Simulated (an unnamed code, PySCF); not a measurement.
Caution: the highest occupied level lies above zero, so the state may not be bound. This triplet is an excited state, 1.94 eV above the relaxed singlet at the level frozen-core CCSD(T)/aug-cc-pVTZ // PBE0-D3(BJ)/def2-TZVPD (unnamed code).

## AlF$_{2}$, SMILES `[F][Al-][F]` (excited triplet) (charge -1, multiplicity 3)

Level of theory: PySCF with PBE-D3(BJ)/def2-TZVPD // PBE0-D3(BJ)/def2-TZVPD.

| Quantity | Value |
|---|---|
| highest occupied spin orbital | 2.66 eV |
| total energy | -441.9985 Ha |
| cost | very roughly 100 core-seconds |

Bonded distances (Å): F1–Al2 1.707, Al2–F3 1.707. Angles (°): F1–Al2–F3 111.6.
Charge -1, spin multiplicity 3.
